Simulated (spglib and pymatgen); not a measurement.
Y6RhI10 structure problem

```cif
data_I10RhY6
_chemical_formula_sum 'Y6 Rh1 I10'
_space_group_name_H-M_alt 'P-1'
_space_group_IT_number 2
_space_group_name_Hall '-P 1'
_cell_length_a 7.69832
_cell_length_b 9.61325
_cell_length_c 9.72356
_cell_angle_alpha 107.330
_cell_angle_beta 97.041
_cell_angle_gamma 104.743
loop_
_atom_site_label
_atom_site_type_symbol
_atom_site_symmetry_multiplicity
_atom_site_Wyckoff_symbol
_atom_site_fract_x
_atom_site_fract_y
_atom_site_fract_z
_atom_site_occupancy
Y1 Y 2 i 0.53150 0.22200 0.41840 1
Y2 Y 2 i 0.14690 0.37380 0.33190 1
Y3 Y 2 i 0.61540 0.54250 0.25600 1
Rh1 Rh 1 h 0.50000 0.50000 0.50000 1
I1 I 2 i 0.14760 0.04580 0.22590 1
I2 I 2 i 0.23650 0.40870 0.03330 1
I3 I 2 i 0.71680 0.23850 0.15020 1
I4 I 2 i 0.04800 0.68770 0.40860 1
I5 I 2 i 0.41130 0.12560 0.67960 1
```

Problem. List the strongest reflections for Cu Kα1 radiation (λ = 1.54056 Å).

Solution. Simulated powder pattern, Cu Kα1, λ = 1.54056 Å (kinematic, ideal powder, no thermal factors, no anomalous dispersion; the 30 strongest lines at most, above 1 %, up to 2θ = 90°):

```json
[
 {"2θ (°)": "9.75", "d (Å)": "9.065", "I/Imax (%)": "22", "hkl": "(001)"},
 {"2θ (°)": "10.12", "d (Å)": "8.733", "I/Imax (%)": "21", "hkl": "(010)"},
 {"2θ (°)": "11.40", "d (Å)": "7.757", "I/Imax (%)": "6.7", "hkl": "(0 -1 1)"},
 {"2θ (°)": "24.72", "d (Å)": "3.599", "I/Imax (%)": "32", "hkl": "(-2 1 1)"},
 {"2θ (°)": "25.01", "d (Å)": "3.557", "I/Imax (%)": "30", "hkl": "(1 2 -1)"},
 {"2θ (°)": "25.02", "d (Å)": "3.556", "I/Imax (%)": "59", "hkl": "(1 -2 2)+(012)"},
 {"2θ (°)": "28.32", "d (Å)": "3.149", "I/Imax (%)": "100", "hkl": "(201)"},
 {"2θ (°)": "29.00", "d (Å)": "3.076", "I/Imax (%)": "98", "hkl": "(1 1 -3)"},
 {"2θ (°)": "29.31", "d (Å)": "3.044", "I/Imax (%)": "93", "hkl": "(1 -3 0)"},
 {"2θ (°)": "40.78", "d (Å)": "2.211", "I/Imax (%)": "33", "hkl": "(3 1 -2)"},
 {"2θ (°)": "41.02", "d (Å)": "2.198", "I/Imax (%)": "32", "hkl": "(3 -3 1)"},
 {"2θ (°)": "41.18", "d (Å)": "2.190", "I/Imax (%)": "35", "hkl": "(1 -1 4)"},
 {"2θ (°)": "41.40", "d (Å)": "2.179", "I/Imax (%)": "34", "hkl": "(131)"},
 {"2θ (°)": "41.52", "d (Å)": "2.173", "I/Imax (%)": "33", "hkl": "(-2 2 3)"},
 {"2θ (°)": "41.89", "d (Å)": "2.155", "I/Imax (%)": "34", "hkl": "(0 -4 3)"},
 {"2θ (°)": "49.12", "d (Å)": "1.853", "I/Imax (%)": "6.3", "hkl": "(-3 4 1)"},
 {"2θ (°)": "50.69", "d (Å)": "1.799", "I/Imax (%)": "15", "hkl": "(-4 2 2)"},
 {"2θ (°)": "51.33", "d (Å)": "1.779", "I/Imax (%)": "17", "hkl": "(2 4 -2)"},
 {"2θ (°)": "51.35", "d (Å)": "1.778", "I/Imax (%)": "17", "hkl": "(2 -4 4)"},
 {"2θ (°)": "51.35", "d (Å)": "1.778", "I/Imax (%)": "17", "hkl": "(024)"},
 {"2θ (°)": "58.59", "d (Å)": "1.574", "I/Imax (%)": "9.5", "hkl": "(402)"},
 {"2θ (°)": "60.11", "d (Å)": "1.538", "I/Imax (%)": "10", "hkl": "(2 2 -6)+(241)"},
 {"2θ (°)": "60.80", "d (Å)": "1.522", "I/Imax (%)": "9.4", "hkl": "(2 -6 0)"},
 {"2θ (°)": "66.97", "d (Å)": "1.396", "I/Imax (%)": "6.4", "hkl": "(3 -1 5)"},
 {"2θ (°)": "67.12", "d (Å)": "1.393", "I/Imax (%)": "6.3", "hkl": "(332)"},
 {"2θ (°)": "68.00", "d (Å)": "1.378", "I/Imax (%)": "6.2", "hkl": "(-3 1 6)"},
 {"2θ (°)": "68.03", "d (Å)": "1.377", "I/Imax (%)": "6.9", "hkl": "(0 -2 7)"},
 {"2θ (°)": "68.52", "d (Å)": "1.368", "I/Imax (%)": "6.9", "hkl": "(1 5 -6)+(5 -1 2)"},
 {"2θ (°)": "68.67", "d (Å)": "1.366", "I/Imax (%)": "6.4", "hkl": "(061)+(2 -7 2)"},
 {"2θ (°)": "69.01", "d (Å)": "1.360", "I/Imax (%)": "6.3", "hkl": "(1 -7 3)"}
]
```

Structure: Materials Project mp-1207685, relaxed with DFT. Analysis: spglib and pymatgen, 0.01 Å.
